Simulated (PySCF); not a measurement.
Gas-phase reaction: 3 GeO + 6 Cl2 = 3 GeCl4 + O3

Method: PySCF energies plus ideal-gas RRHO corrections (1 bar). † marks an energy on the PBE0/def2-TZVP geometry and frequencies; other levels use their own. CCSD(T) freezes the core. All species are closed-shell singlets. Ge: all electrons, no relativistic terms. CCSD(T) isn't extrapolated to the basis-set limit. Strong static correlation: O3. Warning, large T1 diagnostic: GeO, O3 (CCSD(T)/def2-TZVPP†).

```tsv
level	ΔH°(298 K), kJ
CCSD(T)/def2-TZVPP†	?
M06-2X/def2-TZVP†	-1382
PBE0/def2-TZVP	-1341
r2SCAN/def2-TZVP†	-1400
ωB97X-V/def2-TZVP†	?
```

### Question
Some entries are withheld; supply them.

### Answer

- CCSD(T)/def2-TZVPP†, ΔH°(298 K), kJ: -1336
- ωB97X-V/def2-TZVP†, ΔH°(298 K), kJ: -1370
